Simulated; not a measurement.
Unnamed-code run on Ni (Fm-3m, 1 atom in the cell): self-consistent single point.

Computed with PBE (plane waves, PAW; the unnamed code).

The change in words: lattice scaled by 0.98; kpoints.mp_grid.grid: 16 16 16 → 19 19 19. Reference geometry:
```
CELL_PARAMETERS angstrom
      0.00000     1.75472     1.75472
      1.75472     0.00000     1.75472
      1.75472     1.75472     0.00000
ATOMIC_POSITIONS crystal
  Ni 0.00000 0.00000 0.00000
```
Moments meant for the start (each program seeds them in its own way; μB, in the order of the atoms Ni): 1.0.

Reference input (self-consistent single point, DFT, PBE, plane waves, default PAW files): basis.ecutwfc = 420 eV; kpoints.mp_grid.grid = 16 16 16; hamiltonian.xc = pbe; hamiltonian.pseudopotentials = {kind: paw} (the program's default PAW files); magnetization.spin_polarized = true; scf.occupations.method = gaussian; scf.occupations.width = 0.1 eV. This run's input differs from it in these lines:

Input for the unnamed code:
```diff
@@ -2,5 +2,5 @@
   lattice:
-    - [0.000000, 1.754720, 1.754720]
-    - [1.754720, 0.000000, 1.754720]
-    - [1.754720, 1.754720, 0.000000]
+    - [0.000000, 1.719626, 1.719626]
+    - [1.719626, 0.000000, 1.719626]
+    - [1.719626, 1.719626, 0.000000]
   atoms:
@@ -10,3 +10,3 @@
 kpoints:
-  mp_grid: { grid: [16, 16, 16] }
+  mp_grid: { grid: [19, 19, 19] }
 hamiltonian:
```

The program printed (abridged):

```
SCF iter   1: F=—  HF=-5838.928672 eV  |F-HF|=—  |Δ(HF+E_count)|=         —  Δρ=6.32e-2 (↑6.31e-2 ↓6.32e-2)  dr2=9.33e-1  dr2_m=1.16e-2  M=0.807 μB ∫|m|=0.865 μB  β_m=0.30  ethr=3.10e-3  ⟨swp⟩=5.3  Hψ=32688  notcnv=0
Mixer restart at iter 1: flushing history
all-band conjugate gradients solve this SCF's bands
preconditioner: auto → none
   [... lines left out ...]
SCF iter  10: F=-5839.689766 eV  HF=-5839.689766 eV  |F-HF|=1.70e-9  |Δ(HF+E_count)|=   5.81e-7  Δρ=1.50e-5 (↑9.90e-6 ↓1.50e-5)  dr2=1.31e-9  dr2_m=1.44e-8  M=0.609 μB ∫|m|=0.693 μB  β_m=0.94  ethr=5.25e-9  ⟨swp⟩=2.2  Hψ=8587  notcnv=0  defer=252
SCF iter  11: F=-5839.689766 eV  HF=-5839.689766 eV  |F-HF|=7.63e-9  |Δ(HF+E_count)|=   4.85e-9  Δρ=8.72e-6 (↑4.24e-6 ↓8.72e-6)  dr2=9.84e-9  dr2_m=4.70e-10  M=0.609 μB ∫|m|=0.693 μB  ethr=7.30e-12  ⟨swp⟩=4.0  Hψ=22272  notcnv=0
SCF 1 converged in 11 iterations: F = -5839.689766 eV  dr2 = 9.84e-9
Magnetization: 0.6095 μB (9.3047 up, 8.6953 down)
Absolute magnetization: 0.6937 μB (∫|ρ↑−ρ↓|, with the PAW one-centre terms)
Spin contamination: 0.0060 ħ² per cell (⟨S²⟩ above its minimum at these occupations)
Per-site moments (μB) at R_I (Å): [(0.6455703723165256, 1.003166344706376)]
Free energy (F): -5839.689766 eV
Internal energy: -5839.681124 eV  (E = F + TS)
E sigma→0 (E₀):  -5839.685445 eV
Entropy (-TS):   -0.008642 eV (-8.642 meV/atom)
Fermi energy:    19.789454 eV
--- Forces (eV/Å), atoms counted from 1 ---
  atom   1  Ni    -0.00000000     0.00000000     0.00000000
--- Stress (GPa, compression-positive) ---
       16.062919      -0.000000      -0.000000
        0.000000      16.062919       0.000000
        0.000000       0.000000      16.062919
  P = ⅓ Tr σ = 16.0629 GPa (160.629 kbar)
  The stress holds the Pulay correction. Without it, at fixed plane waves, as pw.x and ABINIT print it: P = 15.9910 GPa
```

The run converged in 11 iterations. Against the reference run the free energy goes up by 34.8 meV/atom, the pressure goes from 1.34 to 16.06 GPa and the size of the net moment moves little (0.60 to 0.61 μB/atom).

The starting cell has typed, rounded lattice constants, without a prior relaxation at this level. Its lattice was rescaled by up to half a per cent. For this run, on top of that: lattice scaled by 0.98. With one magnetic atom in the cell only a parallel order is possible. With a pressure of about 16 GPa the cell is away from its equilibrium volume at this level. The unnamed code's pressure includes its estimate of the finite-basis (Pulay) stress.
